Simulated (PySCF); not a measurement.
Constitutional and geometric isomers with formula C2H5B. All species are isolated molecules in the gas phase. One relaxed conformer stands for each flexible species; it need not be the lowest. Strings in code marks are SMILES.

The HOMO from two functionals at the same geometries (PBE0-D4/def2-TZVP), both in PySCF: PBE-D3(BJ)/def2-TZVP and PBE0-D4/def2-TZVP. 

| species | PBE-D3(BJ)/def2-TZVP (eV) | PBE0-D4/def2-TZVP (eV) |
|---|---|---|
| `B1CC1` | -6.11 | -7.39 |
| `[H]/B=C/C` | -5.20 | -6.27 |
| `BC=C` | -7.49 | -8.51 |
| `C=BC` | -5.08 | -6.17 |

Over these rows, drawn at random from the members with no instability flagged (it was tested for open shells, ions and some series alone), PBE minus PBE0-D4: mean +1.12 eV, from +1.02 eV to +1.28 eV.
